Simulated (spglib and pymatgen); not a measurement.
# Cs₂MnSe₂ in Ibam

Space group Ibam (No. 72); a = 7.601 Å, b = 14.489 Å, c = 6.787 Å, α = 90.00°, β = 90.00°, γ = 90.00°

| atom | site | symmetry | x | y | z |
|---|---|---|---|---|---|
| Cs | 8j | ..m | 0.3354 | 0.3524 | 0.0000 |
| Mn | 4b | 222 | 0.0000 | 0.5000 | 0.2500 |
| Se | 8j | ..m | 0.3224 | 0.0967 | 0.0000 |

Task: Decompose the zone-centre vibrations into irreducible representations and say which are IR or Raman active.

Result: Point group mmm, 10 atoms in the primitive cell, 30 modes. Γ = 4Ag + 5B1g + 3B2g + 3B3g + 2Au + 3B1u + 5B2u + 5B3u. Acoustic: B1u + B2u + B3u. IR active: 2B1u + 4B2u + 4B3u. Raman active: 4Ag + 5B1g + 3B2g + 3B3g. Silent: 2Au. (Labels as in phonopy's character tables, standard setting.)

Structure: Materials Project mp-573947, relaxed with DFT. By spglib and pymatgen, symprec 0.01 Å.
